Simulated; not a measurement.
**A hypothetical structure for Zn2SnS4**

This structure for Zn2SnS4 is made up. Its elements were placed in a known structure type with a cell scaled to their sizes. What cell does the guess relax to, and how far off was it?

Program: an electronic-structure code. Level of theory: DFT, PBE, plane-wave PAW, files of the set soft_1, scalar-relativistic, no spin, cell and ions relaxed at zero pressure; PAW set soft_1, in the first sound run; inputs show where later runs differ. Results are calculated unless marked as measured.

### Step 1. Starting point

It takes space group I-4 (No. 82, tetragonal). Conventional cell: a = 5.822 Å, b = 5.822 Å, c = 12.128 Å, α = 90.00°, β = 90.00°, γ = 90.00°. Nearest to Sn lie 4 S at 2.37 Å. Nearest to Zn lie 4 S at 2.69 Å. Nearest to Zn lie 4 S at 2.65 Å. Nearest to S lie 1 Sn at 2.37 Å and 2 Zn at 2.65 to 2.69 Å. Farther neighbours and most contacts between anions are not listed.

### Step 2. Relaxation of the guess

The guess takes its coordinates from another compound and its volume from a rule, so the cell and any free coordinates are relaxed together.

Input file input.yaml:

```yaml
crystal:
  lattice:
    - [-2.911, 2.911, 6.064]
    - [2.911, -2.911, 6.064]
    - [2.911, 2.911, -6.064]
  atoms:
    - { symbol: Sn, position: [0.75, 0.25, 0.5] }
    - { symbol: Zn, position: [0.5, 0.5, 0.0] }
    - { symbol: Zn, position: [0.25, 0.75, 0.5] }
    - { symbol: S, position: [0.6489, 0.1275, 0.0414] }
    - { symbol: S, position: [0.0861, 0.6075, 0.9586] }
    - { symbol: S, position: [0.3925, 0.3511, 0.4786] }
    - { symbol: S, position: [0.8725, 0.9139, 0.5214] }
kpoints:
  mp_grid: { grid: [7, 7, 7] }
scf:
  occupations: { method: fermi_dirac, width: 0.05 }
hamiltonian:
  xc: pbe
  pseudopotentials: { kind: paw, paw: { folder: soft_1 } }
relax:
  f_tol: 0.015
  max_steps: 70
  cell: {}
output:
  forces: true
  stress: true
```

Run with:

```sh
dft run input.yaml --threads 4 --pin off --max-ram 10240MiB --backend cpu --events-out ev --progress --plain --runs-dir out
```

Numbers of over 12 decimals in the logs are rounded to 6 here.

Output:

```text
Engine: dft, aarch64-unknown-linux-gnu
Pseudopotentials: kind: paw
Pseudopotential: Sn, paw, valence charge 14, recommended cutoff 420 eV (normal), soft_1/Sn.paw
Pseudopotential: Zn, paw, valence charge 12, recommended cutoff 420 eV (normal), soft_1/Zn.paw
Pseudopotential: S, paw, valence charge 6, recommended cutoff 420 eV (normal), soft_1/S.paw
Functional definition: PBE
  parameter kappa = 0.804
  parameter beta = 0.066725
  exchange = pbe_x(kappa = kappa, mu = beta*pi^2/3)
  correlation = pbe_c(beta = beta)
Crystal: 7 atoms, lattice volume = 205.543 Å³
Basis set: ecut = 420 eV, 3989 PW (Γ), exchange–correlation on 100×100×100 points (8 copies of the dense FFT grid, shifted against one another)
Bands: 38, of which v1, the nominal top of the filled ones, is band 31 counted from 1 (30 counted from 0)
Symmetry: 4 space group operations
Space group: I-4 (ITA 82), of the structure as read, at distance tolerance 5.9e-5 Å
k-points: 52 of 343 (time reversal used)
Non-local potential: Sn, projectors of the file, l = 0: 2, l = 1: 2, l = 2: 2, l = 3: 1
Non-local potential: Zn, projectors of the file, l = 0: 2, l = 1: 2, l = 2: 3, l = 3: 1
Non-local potential: S, projectors of the file, l = 0: 2, l = 1: 2, l = 2: 1
PAW form: soft (Blöchl's): semilocal exchange-correlation on the pseudo side does not see the compensation charge
PAW one-centre angular grid: Sn, 590 points (default); XC on 64 Gauss nodes
PAW one-centre angular grid: Zn, 590 points (default); XC on 64 Gauss nodes
PAW one-centre angular grid: S, 110 points (default); XC on 64 Gauss nodes
Initial density: superposition of atomic densities (chi_scale 0.1, normalization cell, long waves kept (reshape's long-wave potential 0.04 eV rms))
Initial wavefunctions: pseudopotential atomic-orbital guess
Functional: x = pbe(κ = 0.804, μ = 0.219515), c = pbe(β = 0.066725)
SCF iter   1: F=—  HF=-16273.450420 eV  |F-HF|=—  |Δ(HF+E_count)|=         —  Δρ=3.95e-2  dr2=2.23e0  ethr=3.10e-3  ⟨swp⟩=8.5  Hψ=10241  notcnv=0  defer=3
preconditioner: auto → Resta (q_TF=auto, 2.234 Å⁻¹)  ε∞=3.8  [insulator: Δε(μ)=1.455 eV  Ē_g=12.119 eV  σ=0.050 eV  W_gap=1.00  n_scr=36 (ndim 8)  ℏωp=20.4 eV  f_vac=0.064  D(μ)=0.00/eV (n_scr^D=0)  ε∞_Penn≈3.8]
SCF iter   2: F=—  HF=-16272.931647 eV  |F-HF|=—  |Δ(HF+E_count)|=   5.19e-1  Δρ=1.37e-2  dr2=3.57e-1  ethr=3.10e-3  ⟨swp⟩=2.0  Hψ=3802  notcnv=0  defer=94
SCF iter   3: F=—  HF=-16272.880095 eV  |F-HF|=—  |Δ(HF+E_count)|=   5.16e-2  Δρ=8.99e-3  dr2=1.17e-1  ethr=5.76e-4  ⟨swp⟩=2.0  Hψ=3806  notcnv=0  defer=94
SCF iter   4: F=—  HF=-16272.869318 eV  |F-HF|=—  |Δ(HF+E_count)|=   1.08e-2  Δρ=2.72e-3  dr2=1.25e-2  ethr=1.89e-4  ⟨swp⟩=2.1  Hψ=3298  notcnv=0  defer=94
SCF iter   5: F=—  HF=-16272.875140 eV  |F-HF|=—  |Δ(HF+E_count)|=   5.82e-3  Δρ=7.10e-4  dr2=1.17e-3  ethr=2.02e-5  ⟨swp⟩=3.0  Hψ=3982  notcnv=0  defer=94
SCF iter   6: F=—  HF=-16272.876434 eV  |F-HF|=—  |Δ(HF+E_count)|=   1.29e-3  Δρ=2.54e-4  dr2=1.45e-4  ethr=1.89e-6  ⟨swp⟩=2.0  Hψ=2980  notcnv=0  defer=94
SCF iter   7: F=—  HF=-16272.876708 eV  |F-HF|=—  |Δ(HF+E_count)|=   2.74e-4  Δρ=2.45e-4  dr2=7.45e-5  ethr=2.34e-7  ⟨swp⟩=2.0  Hψ=3026  notcnv=0  defer=94
SCF iter   8: F=—  HF=-16272.876723 eV  |F-HF|=—  |Δ(HF+E_count)|=   1.47e-5  Δρ=6.78e-5  dr2=6.13e-6  ethr=1.20e-7  ⟨swp⟩=2.1  Hψ=2970  notcnv=0  defer=94
SCF iter   9: F=—  HF=-16272.876727 eV  |F-HF|=—  |Δ(HF+E_count)|=   4.61e-6  Δρ=2.35e-5  dr2=6.83e-7  ethr=9.89e-9  ⟨swp⟩=2.0  Hψ=3019  notcnv=0  defer=94
SCF iter  10: F=-16272.876729 eV  HF=-16272.876729 eV  |F-HF|=1.05e-7  |Δ(HF+E_count)|=   1.59e-6  Δρ=4.70e-6  dr2=4.29e-8  ethr=1.61e-10  ⟨swp⟩=4.0  Hψ=9625  notcnv=0
SCF 1 converged in 10 iterations: F = -16272.876729 eV  dr2 = 4.29e-8
  greatest PAW one-centre occupation: 0.992 electrons in one spin orbital (limit 2), on the Sn atom at site 0 (counted from 0), in its partial waves of l = 2
relax step   1: F+E_penalty+E_count = -16272.87672902 eV  Δ(F+E_penalty+E_count) = +0.000e0 eV  max|allowed force component| = 1.599e0 eV/Å  Δτ_max = 0.0000 Å  P = -4.260 GPa  Ω = 205.543 Å³  (10 SCF iters, dr2 threshold 1.00e-7 eV, accepted)
Crystal: 7 atoms, lattice volume = 182.115 Å³
Basis set: ecut = 420 eV, 3579 PW (Γ), exchange–correlation on 100×100×100 points (8 copies of the dense FFT grid, shifted against one another)
Initial density: handed on by an earlier stage of this run
Initial wavefunctions: those handed on with the density
iter 1 solved again at ethr=3.22e-4 eV; its pass at ethr=3.10e-3 eV (dr2=2.00e-1 eV) is discarded
SCF iter   1: F=—  HF=-16274.467652 eV  |F-HF|=—  |Δ(HF+E_count)|=         —  Δρ=9.29e-3  dr2=2.02e-1  ethr=3.22e-4  ⟨swp⟩=1.6  Hψ=12014  notcnv=0
preconditioner: auto → Resta (q_TF=auto, 2.280 Å⁻¹)  ε∞=4.2  [insulator: Δε(μ)=1.364 eV  Ē_g=12.082 eV  σ=0.050 eV  W_gap=1.00  n_scr=36 (ndim 8)  ℏωp=21.7 eV  f_vac=0.046  D(μ)=0.00/eV (n_scr^D=0)  ε∞_Penn≈4.2]
SCF iter   2: F=—  HF=-16274.430398 eV  |F-HF|=—  |Δ(HF+E_count)|=   3.73e-2  Δρ=4.98e-3  dr2=4.99e-2  ethr=3.22e-4  ⟨swp⟩=3.0  Hψ=2547  notcnv=0
SCF iter   3: F=—  HF=-16274.425536 eV  |F-HF|=—  |Δ(HF+E_count)|=   4.86e-3  Δρ=9.47e-4  dr2=2.12e-3  ethr=8.05e-5  ⟨swp⟩=2.8  Hψ=3301  notcnv=0
SCF iter   4: F=—  HF=-16274.426316 eV  |F-HF|=—  |Δ(HF+E_count)|=   7.80e-4  Δρ=1.26e-3  dr2=1.48e-3  ethr=3.43e-6  ⟨swp⟩=2.4  Hψ=3649  notcnv=0
SCF iter   5: F=—  HF=-16274.425825 eV  |F-HF|=—  |Δ(HF+E_count)|=   4.91e-4  Δρ=2.79e-4  dr2=2.03e-4  ethr=2.38e-6  ⟨swp⟩=2.0  Hψ=3299  notcnv=0
SCF iter   6: F=—  HF=-16274.425842 eV  |F-HF|=—  |Δ(HF+E_count)|=   1.69e-5  Δρ=8.70e-5  dr2=1.51e-5  ethr=3.27e-7  ⟨swp⟩=2.0  Hψ=2995  notcnv=0
SCF iter   7: F=—  HF=-16274.425874 eV  |F-HF|=—  |Δ(HF+E_count)|=   3.20e-5  Δρ=2.99e-5  dr2=1.85e-6  ethr=2.44e-8  ⟨swp⟩=2.0  Hψ=3255  notcnv=0
SCF iter   8: F=-16274.425876 eV  HF=-16274.425876 eV  |F-HF|=5.16e-7  |Δ(HF+E_count)|=   2.44e-6  Δρ=1.84e-5  dr2=4.13e-7  ethr=1.13e-9  ⟨swp⟩=5.0  Hψ=8284  notcnv=0
SCF 2 converged in 8 iterations: F = -16274.425876 eV  dr2 = 4.13e-7
relax step   2: F+E_penalty+E_count = -16274.42587566 eV  Δ(F+E_penalty+E_count) = -1.549e0 eV  max|allowed force component| = 4.632e-1 eV/Å  Δτ_max = 0.1949 Å  P = -3.754 GPa  Ω = 182.115 Å³  energy of the carried Pulay correction = +5.447e-3 eV  (8 SCF iters, dr2 threshold 7.00e-7 eV, accepted)
Crystal: 7 atoms, lattice volume = 161.452 Å³
Basis set: ecut = 420 eV, 3139 PW (Γ), exchange–correlation on 100×100×100 points (8 copies of the dense FFT grid, shifted against one another)
iter 1 solved again at ethr=1.39e-4 eV; its pass at ethr=3.10e-3 eV (dr2=8.61e-2 eV) is discarded
SCF iter   1: F=—  HF=-16274.719673 eV  |F-HF|=—  |Δ(HF+E_count)|=         —  Δρ=6.50e-3  dr2=8.62e-2  ethr=1.39e-4  ⟨swp⟩=2.2  Hψ=11991  notcnv=0
preconditioner: auto → Resta (q_TF=auto, 2.326 Å⁻¹)  ε∞=4.4  [insulator: Δε(μ)=1.423 eV  Ē_g=12.480 eV  σ=0.050 eV  W_gap=1.00  n_scr=32 (ndim 8)  ℏωp=23.0 eV  f_vac=0.015  D(μ)=0.00/eV (n_scr^D=0)  ε∞_Penn≈4.4]
SCF iter   2: F=—  HF=-16274.702359 eV  |F-HF|=—  |Δ(HF+E_count)|=   1.73e-2  Δρ=3.47e-3  dr2=2.48e-2  ethr=1.39e-4  ⟨swp⟩=2.0  Hψ=2265  notcnv=0
SCF iter   3: F=—  HF=-16274.700183 eV  |F-HF|=—  |Δ(HF+E_count)|=   2.18e-3  Δρ=1.55e-3  dr2=2.48e-3  ethr=4.01e-5  ⟨swp⟩=3.0  Hψ=3820  notcnv=0
SCF iter   4: F=—  HF=-16274.700018 eV  |F-HF|=—  |Δ(HF+E_count)|=   1.65e-4  Δρ=6.59e-4  dr2=6.29e-4  ethr=4.00e-6  ⟨swp⟩=2.0  Hψ=3116  notcnv=0
SCF iter   5: F=—  HF=-16274.700045 eV  |F-HF|=—  |Δ(HF+E_count)|=   2.63e-5  Δρ=2.17e-4  dr2=1.24e-4  ethr=1.01e-6  ⟨swp⟩=2.0  Hψ=3116  notcnv=0
SCF iter   6: F=—  HF=-16274.700107 eV  |F-HF|=—  |Δ(HF+E_count)|=   6.20e-5  Δρ=9.19e-5  dr2=2.44e-5  ethr=2.00e-7  ⟨swp⟩=2.9  Hψ=3940  notcnv=0
SCF iter   7: F=—  HF=-16274.700122 eV  |F-HF|=—  |Δ(HF+E_count)|=   1.57e-5  Δρ=4.13e-5  dr2=2.69e-6  ethr=3.94e-8  ⟨swp⟩=2.1  Hψ=3269  notcnv=0
SCF iter   8: F=—  HF=-16274.700123 eV  |F-HF|=—  |Δ(HF+E_count)|=   6.02e-7  Δρ=2.07e-5  dr2=7.72e-7  ethr=1.13e-9  ⟨swp⟩=6.0  Hψ=8950  notcnv=0
SCF iter   9: F=-16274.700123 eV  HF=-16274.700123 eV  |F-HF|=4.49e-8  |Δ(HF+E_count)|=   1.37e-7  Δρ=4.87e-6  dr2=3.75e-8  ethr=1.13e-9  ⟨swp⟩=5.1  Hψ=7901  notcnv=0
SCF 3 converged in 9 iterations: F = -16274.700123 eV  dr2 = 3.75e-8
relax step   3: F+E_penalty+E_count = -16274.70012280 eV  Δ(F+E_penalty+E_count) = -2.742e-1 eV  max|allowed force component| = 2.923e-1 eV/Å  Δτ_max = 0.0961 Å  P = +1.450 GPa  Ω = 161.452 Å³  energy of the carried Pulay correction = +1.112e-2 eV  (9 SCF iters, dr2 threshold 7.00e-7 eV, accepted)
Crystal: 7 atoms, lattice volume = 163.287 Å³
Basis set: ecut = 420 eV, 3195 PW (Γ), exchange–correlation on 100×100×100 points (8 copies of the dense FFT grid, shifted against one another)
iter 1 solved again at ethr=1.66e-5 eV; its pass at ethr=3.10e-3 eV (dr2=1.03e-2 eV) is discarded
SCF iter   1: F=—  HF=-16274.747223 eV  |F-HF|=—  |Δ(HF+E_count)|=         —  Δρ=2.99e-3  dr2=1.06e-2  ethr=1.66e-5  ⟨swp⟩=2.6  Hψ=11107  notcnv=0
preconditioner: auto → Resta (q_TF=auto, 2.322 Å⁻¹)  ε∞=4.4  [insulator: Δε(μ)=1.389 eV  Ē_g=12.340 eV  σ=0.050 eV  W_gap=1.00  n_scr=36 (ndim 8)  ℏωp=22.9 eV  f_vac=0.023  D(μ)=0.00/eV (n_scr^D=0)  ε∞_Penn≈4.4]
SCF iter   2: F=—  HF=-16274.745356 eV  |F-HF|=—  |Δ(HF+E_count)|=   1.87e-3  Δρ=1.50e-3  dr2=2.62e-3  ethr=1.66e-5  ⟨swp⟩=3.0  Hψ=3486  notcnv=0
SCF iter   3: F=—  HF=-16274.745299 eV  |F-HF|=—  |Δ(HF+E_count)|=   5.64e-5  Δρ=8.53e-4  dr2=6.50e-4  ethr=4.22e-6  ⟨swp⟩=2.0  Hψ=3105  notcnv=0
SCF iter   4: F=—  HF=-16274.745094 eV  |F-HF|=—  |Δ(HF+E_count)|=   2.06e-4  Δρ=1.97e-4  dr2=7.23e-5  ethr=1.05e-6  ⟨swp⟩=2.0  Hψ=3082  notcnv=0
SCF iter   5: F=—  HF=-16274.745104 eV  |F-HF|=—  |Δ(HF+E_count)|=   1.00e-5  Δρ=5.60e-5  dr2=5.91e-6  ethr=1.17e-7  ⟨swp⟩=2.1  Hψ=3216  notcnv=0
SCF iter   6: F=-16274.745109 eV  HF=-16274.745109 eV  |F-HF|=4.54e-7  |Δ(HF+E_count)|=   5.16e-6  Δρ=1.63e-5  dr2=5.81e-7  ethr=1.13e-9  ⟨swp⟩=4.0  Hψ=9831  notcnv=0
SCF 4 converged in 6 iterations: F = -16274.745109 eV  dr2 = 5.81e-7
relax step   4: F+E_penalty+E_count = -16274.74510913 eV  Δ(F+E_penalty+E_count) = -4.499e-2 eV  max|allowed force component| = 2.855e-2 eV/Å  Δτ_max = 0.0618 Å  P = -0.206 GPa  Ω = 163.287 Å³  energy of the carried Pulay correction = +1.058e-2 eV  (6 SCF iters, dr2 threshold 7.00e-7 eV, accepted)
Crystal: 7 atoms, lattice volume = 161.882 Å³
Basis set: ecut = 420 eV, 3123 PW (Γ), exchange–correlation on 100×100×100 points (8 copies of the dense FFT grid, shifted against one another)
iter 1 solved again at ethr=1.07e-6 eV; its pass at ethr=3.10e-3 eV (dr2=6.61e-4 eV) is discarded
SCF iter   1: F=—  HF=-16274.748248 eV  |F-HF|=—  |Δ(HF+E_count)|=         —  Δρ=7.59e-4  dr2=8.07e-4  ethr=1.07e-6  ⟨swp⟩=3.0  Hψ=11565  notcnv=0
preconditioner: auto → Resta (q_TF=auto, 2.325 Å⁻¹)  ε∞=4.5  [insulator: Δε(μ)=1.405 eV  Ē_g=12.346 eV  σ=0.050 eV  W_gap=1.00  n_scr=36 (ndim 8)  ℏωp=23.0 eV  f_vac=0.018  D(μ)=0.00/eV (n_scr^D=0)  ε∞_Penn≈4.5]
SCF iter   2: F=—  HF=-16274.748119 eV  |F-HF|=—  |Δ(HF+E_count)|=   1.29e-4  Δρ=4.13e-4  dr2=2.24e-4  ethr=1.07e-6  ⟨swp⟩=2.1  Hψ=2653  notcnv=0
SCF iter   3: F=—  HF=-16274.748135 eV  |F-HF|=—  |Δ(HF+E_count)|=   1.58e-5  Δρ=1.53e-4  dr2=2.59e-5  ethr=3.61e-7  ⟨swp⟩=2.3  Hψ=3204  notcnv=0
SCF iter   4: F=—  HF=-16274.748127 eV  |F-HF|=—  |Δ(HF+E_count)|=   8.17e-6  Δρ=7.90e-5  dr2=6.71e-6  ethr=4.18e-8  ⟨swp⟩=2.0  Hψ=3120  notcnv=0
SCF iter   5: F=—  HF=-16274.748128 eV  |F-HF|=—  |Δ(HF+E_count)|=   8.05e-7  Δρ=1.95e-5  dr2=5.72e-7  ethr=1.08e-8  ⟨swp⟩=2.3  Hψ=3196  notcnv=0
SCF iter   6: F=-16274.748128 eV  HF=-16274.748128 eV  |F-HF|=3.48e-8  |Δ(HF+E_count)|=   4.26e-7  Δρ=3.63e-6  dr2=2.74e-8  ethr=7.22e-10  ⟨swp⟩=5.0  Hψ=7929  notcnv=0
SCF 5 converged in 6 iterations: F = -16274.748128 eV  dr2 = 2.74e-8
relax step   5: F+E_penalty+E_count = -16274.74812797 eV  Δ(F+E_penalty+E_count) = -3.019e-3 eV  max|allowed force component| = 7.925e-3 eV/Å  Δτ_max = 0.0151 Å  P = +0.016 GPa  Ω = 161.882 Å³  energy of the carried Pulay correction = +1.099e-2 eV  (6 SCF iters, dr2 threshold 4.48e-7 eV, accepted)
Crystal: 7 atoms, lattice volume = 161.951 Å³
iter 1 solved again at ethr=8.09e-8 eV; its pass at ethr=3.10e-3 eV (dr2=5.01e-5 eV) is discarded
SCF iter   1: F=—  HF=-16274.748291 eV  |F-HF|=—  |Δ(HF+E_count)|=         —  Δρ=1.79e-4  dr2=4.94e-5  ethr=8.09e-8  ⟨swp⟩=3.1  Hψ=11140  notcnv=0
preconditioner: auto → Resta (q_TF=auto, 2.325 Å⁻¹)  ε∞=4.5  [insulator: Δε(μ)=1.404 eV  Ē_g=12.342 eV  σ=0.050 eV  W_gap=1.00  n_scr=36 (ndim 8)  ℏωp=23.0 eV  f_vac=0.019  D(μ)=0.00/eV (n_scr^D=0)  ε∞_Penn≈4.5]
SCF iter   2: F=—  HF=-16274.748287 eV  |F-HF|=—  |Δ(HF+E_count)|=   3.45e-6  Δρ=9.92e-5  dr2=1.54e-5  ethr=7.96e-8  ⟨swp⟩=1.0  Hψ=1976  notcnv=0
SCF iter   3: F=—  HF=-16274.748288 eV  |F-HF|=—  |Δ(HF+E_count)|=   9.16e-7  Δρ=3.82e-5  dr2=1.85e-6  ethr=2.49e-8  ⟨swp⟩=3.1  Hψ=3338  notcnv=0
SCF iter   4: F=—  HF=-16274.748310 eV  |F-HF|=—  |Δ(HF+E_count)|=   2.21e-5  Δρ=1.83e-5  dr2=4.43e-7  ethr=2.98e-9  ⟨swp⟩=2.0  Hψ=3119  notcnv=0
SCF iter   5: F=—  HF=-16274.748310 eV  |F-HF|=—  |Δ(HF+E_count)|=   2.95e-8  Δρ=5.33e-6  dr2=6.23e-8  ethr=7.15e-10  ⟨swp⟩=2.0  Hψ=3120  notcnv=0
SCF iter   6: F=—  HF=-16274.748310 eV  |F-HF|=—  |Δ(HF+E_count)|=   1.35e-8  Δρ=2.41e-6  dr2=1.63e-8  ethr=1.01e-10  ⟨swp⟩=2.9  Hψ=3556  notcnv=0
SCF iter   7: F=-16274.748310 eV  HF=-16274.748310 eV  |F-HF|=3.40e-9  |Δ(HF+E_count)|=   2.34e-9  Δρ=1.42e-6  dr2=3.67e-9  ethr=1.77e-11  ⟨swp⟩=6.0  Hψ=8062  notcnv=0
SCF 6 converged in 7 iterations: F = -16274.748310 eV  dr2 = 3.67e-9
relax step   6: F+E_penalty+E_count = -16274.74831043 eV  Δ(F+E_penalty+E_count) = -1.825e-4 eV  max|allowed force component| = 1.730e-3 eV/Å  Δτ_max = 0.0021 Å  P = +0.007 GPa  Ω = 161.951 Å³  energy of the carried Pulay correction = +1.097e-2 eV  (7 SCF iters, dr2 threshold 1.10e-8 eV, accepted)
Basis set: ecut = 420 eV, 3123 PW (Γ), exchange–correlation on 90×90×90 points (8 copies of the dense FFT grid, shifted against one another)
Initial wavefunctions: pseudopotential atomic-orbital guess (no wavefunctions were taken with the density)
iter 1 solved again at ethr=1.09e-6 eV; its pass at ethr=3.10e-3 eV (dr2=6.73e-4 eV) is discarded
SCF iter   1: F=—  HF=-16274.740044 eV  |F-HF|=—  |Δ(HF+E_count)|=         —  Δρ=4.23e-4  dr2=9.79e-5  ethr=1.09e-6  ⟨swp⟩=4.3  Hψ=16494  notcnv=0
preconditioner: auto → Resta (q_TF=auto, 2.325 Å⁻¹)  ε∞=4.5  [insulator: Δε(μ)=1.403 eV  Ē_g=12.342 eV  σ=0.050 eV  W_gap=1.00  n_scr=36 (ndim 8)  ℏωp=23.0 eV  f_vac=0.020  D(μ)=0.00/eV (n_scr^D=0)  ε∞_Penn≈4.5]
SCF iter   2: F=—  HF=-16274.740062 eV  |F-HF|=—  |Δ(HF+E_count)|=   1.78e-5  Δρ=5.48e-4  dr2=2.20e-4  ethr=1.58e-7  ⟨swp⟩=2.0  Hψ=3117  notcnv=0
SCF iter   3: F=—  HF=-16274.740067 eV  |F-HF|=—  |Δ(HF+E_count)|=   4.23e-6  Δρ=1.17e-4  dr2=9.48e-6  ethr=1.58e-7  ⟨swp⟩=2.0  Hψ=3118  notcnv=0
SCF iter   4: F=—  HF=-16274.740044 eV  |F-HF|=—  |Δ(HF+E_count)|=   2.28e-5  Δρ=2.59e-5  dr2=3.13e-7  ethr=1.53e-8  ⟨swp⟩=2.0  Hψ=3120  notcnv=0
SCF iter   5: F=—  HF=-16274.740073 eV  |F-HF|=—  |Δ(HF+E_count)|=   2.94e-5  Δρ=3.19e-6  dr2=8.60e-9  ethr=5.05e-10  ⟨swp⟩=2.0  Hψ=3323  notcnv=0
SCF iter   6: F=—  HF=-16274.740073 eV  |F-HF|=—  |Δ(HF+E_count)|=   8.73e-9  Δρ=2.47e-6  dr2=5.14e-9  ethr=1.39e-11  ⟨swp⟩=2.0  Hψ=3558  notcnv=0
SCF iter   7: F=—  HF=-16274.740073 eV  |F-HF|=—  |Δ(HF+E_count)|=   1.97e-9  Δρ=7.41e-7  dr2=4.89e-10  ethr=8.29e-12  ⟨swp⟩=2.0  Hψ=3120  notcnv=0
SCF iter   8: F=-16274.740073 eV  HF=-16274.740073 eV  |F-HF|=4.37e-11  |Δ(HF+E_count)|=  1.33e-10  Δρ=1.43e-7  dr2=2.47e-11  ethr=1.00e-12  ⟨swp⟩=6.0  Hψ=8092  notcnv=0
SCF 7 converged in 8 iterations: F = -16274.740073 eV  dr2 = 2.47e-11
relax step   7: F+E_penalty+E_count = -16274.74007312 eV  Δ(F+E_penalty+E_count) = +8.237e-3 eV  max|allowed force component| = 1.591e-3 eV/Å  Δτ_max = 0.0000 Å  P = -0.019 GPa  Ω = 161.951 Å³  stress off target by 2.87e-2 GPa  SCF on the basis re-selected at this cell (its energy is not comparable with the rows above)  (8 SCF iters)
basis re-selected at this cell: Δ(F+E_penalty+E_count) = +8.237e-3 eV, ΔP = -0.026 GPa vs the last step (what re-selecting the basis moved, of the pressure what is left beyond the Pulay correction that the steps carried, after the strain that the cell walked since its last selection, with what the two solves' SCF thresholds leave and, on support functions, any second-order correction that the steps lacked; it is no measure of the basis error at this ecutwfc). The dense FFT grid was sized anew with the basis: this SCF ran on 45×45×45 points, the steps before it on 50×50×50, so part of this shift can come from that change (see relax.cell in the input reference). [rest of the remark cut]
SCF converged after 8 iterations
Free energy (F): -16274.740073 eV
Harris-Foulkes:  -16274.740073 eV  (|F-HF|=4.37e-11)
Internal energy: -16274.740073 eV  (E = F + TS)
E sigma→0 (E₀):  -16274.740073 eV
Entropy (-TS):   -0.000000 eV (-0.000 meV/atom)
Fermi energy:    5.794720 eV
--- Per-component energies (eV) ---
  E_band       = -172.035278
  E_kinetic    = 880.745170
  E_local      = -6491.252363  (includes V_loc(G=0)·N_el)
  E_nonlocal   = 1924.148722
  E_hartree    = 2614.391333
  E_xc         = -635.221980
  E_vxc        = -508.940579  (∫ρ·V_xc dr)
  E_paw        = -10601.352875  (= ΣΔE_a)
  E_vpaw       = -1205.518688  (= ΣTr[D̂ρ^β])
  E_aug_tail   = -0.000211  (compensation charges beyond the density's cutoff)
  E_ewald      = -3966.197869
  E_smearing   = -0.000000  (= −TS)
  E_closure    = -0.000000  (closes the sum)
  Σ components = -16274.740073   (vs F -16274.740073, Δ=0.00e0)
--- Forces (eV/Å), atoms counted from 1 ---
  atom   1  Sn     0.00000000     0.00000000     0.00000000
  atom   2  Zn    -0.00000000    -0.00000000     0.00000000
  atom   3  Zn     0.00000000     0.00000000     0.00000000
  atom   4  S      0.00159129     0.00073847     0.00136739
  atom   5  S     -0.00159129    -0.00073847     0.00136739
  atom   6  S     -0.00073847     0.00159129    -0.00136739
  atom   7  S      0.00073847    -0.00159129    -0.00136739
  max |Σ_I F_I| component: 1.63e-17 eV/Å
--- Stress (GPa, compression-positive) ---
       -0.013883       0.000000      -0.000000
       -0.000000      -0.013883      -0.000000
       -0.000000      -0.000000      -0.028712
  P = ⅓ Tr σ = -0.0188 GPa (-0.188 kbar)
--- Relaxed structure (6 steps of the walk, 6 accepted, 1 SCFs on fresh bases) ---
  F+E_penalty+E_count = -16274.74007312 eV   max|allowed force component| = 1.591e-3 eV/Å   (the final SCF, on the basis selected at the relaxed cell)
  cell:  # Å, volume = 161.9510 Å³
    - [-2.715382, 2.715382, 5.491129]
    - [2.715382, -2.715382, 5.491129]
    - [2.715382, 2.715382, -5.491129]
  atoms:
    - { symbol: Sn, position: [0.750000, 0.250000, 0.500000] }
    - { symbol: Zn, position: [0.5, 0.5, 0] }
    - { symbol: Zn, position: [0.250000, 0.750000, 0.500000] }
    - { symbol: S, position: [0.633414, 0.119359, -0.011179] }
    - { symbol: S, position: [0.130537, 0.644593, 1.011179] }
    - { symbol: S, position: [0.355407, 0.366586, 0.485945] }
    - { symbol: S, position: [0.880641, 0.869463, 0.514055] }
```

The job ended after 53 s (4 threads of Arm Neoverse V2, shared host; peak memory 0.72 GiB).

[end of part 1 of 2]

[Logs are printed without paths, hosts, clocks, repeated set-up lines and the standing remarks that a program may print on its own settings, such as how far it seeks lower states.]

[Hosts, paths, dates, database ids (printed as entryN), source tags and the programs' standing remarks are cut or masked in the printed files.]
